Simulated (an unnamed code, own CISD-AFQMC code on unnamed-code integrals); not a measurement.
H3B2, SMILES `[BH-]B` (excited triplet) (charge -1, multiplicity 3). This triplet is an excited state, 0.82 eV above the relaxed singlet at the level composite: frozen-core CCSD(T) with HF/aug-cc-pVQZ and the correlation energy extrapolated as X^-3 from aug-cc-pVTZ and aug-cc-pVQZ, plus CCSDT(Q) minus CCSD(T) in aug-cc-pVDZ // PBE0-D3(BJ)/def2-TZVPD (unnamed code).

Cartesian coordinates (Å):
```xyz
5

B      0.9981    -0.4172    -0.0043
B     -0.5795    -0.0358    -0.0013
H      2.0532     0.1802     0.0056
H     -0.9847     1.1242     0.0145
H     -1.4871    -0.8514    -0.0145
```
Charge -1, spin multiplicity 3.

Frozen-core energies in aug-cc-pVDZ from the unnamed code at a geometry from PBE0-D3(BJ)/def2-TZVPD; the HF reference has <S^2> = 2.01 and the T1 diagnostic is 0.016.

```tsv
level	energy (Ha)	difference from CCSDT(Q) (mHa)
HF	-51.01699	212.36
MP2	-51.18661	42.73
CCSD	-51.22146	7.89
CCSD(T)	-51.22787	1.48
CCSDT	-51.22906	0.29
phaseless AFQMC, CISD trial (own CISD-AFQMC code on the unnamed code integrals; ±0.22 mHa)	-51.22908	0.27
CCSDT(Q)	-51.22935	0.00
```
